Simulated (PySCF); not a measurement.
Gas-phase reaction: 2 GeO2 + 2 SO3 = 2 GeS + 5 O2

Energies from PySCF, thermal terms from the rigid-rotor harmonic-oscillator model, ideal gas at 1 bar. † marks an energy on the PBE0/def2-TZVP geometry and frequencies; other levels use their own. MP2 and CCSD(T) freeze the core. 6-31G* has spherical d functions here. Open shells (unrestricted): O2 (multiplicity 3); the rest are closed-shell singlets. B3LYP is the form with VWN-RPA correlation. Ge: all electrons, no relativistic terms. GeO2: computed as isolated molecules; such fragments, hydroxides, amides, oligomers or adducts are transient or little studied in the gas. MP2 isn't extrapolated to the basis-set limit; its ΔH°(298 K) is 758.4 kJ in def2-SVP and 1338.2 kJ in def2-TZVPP. CCSD(T) isn't extrapolated to the basis-set limit; its ΔH°(298 K) is 559.0 kJ in def2-SVP and 1102.8 kJ in def2-TZVPP. The harmonic model lacks anharmonicity and excited electronic states, which grow with temperature; levels with a mode under 35 cm⁻¹ are left out. Warning, large T1 diagnostic: GeO2 (CCSD(T)/def2-TZVPP†).

```tsv
level	ΔE electronic, kJ	ΔH°(298 K), kJ	ΔS°(298 K), J/K	ΔG°(1600 K), kJ
B3LYP/6-31G*	608	589	487	-174
CCSD(T)/def2-TZVPP†	1126	1103	494	325
HF/6-31G*	133	113	495	-669
MP2/def2-SVP†	781	758	494	-20
MP2/def2-TZVPP†	1361	1338	494	560
PBE/def2-SVP	693	675	486	-85
ωB97X-V/def2-TZVP†	1030	1007	494	229
```
ΔH° is lowest at HF/6-31G* and highest at MP2/def2-TZVPP†. No reference value is set beside these.
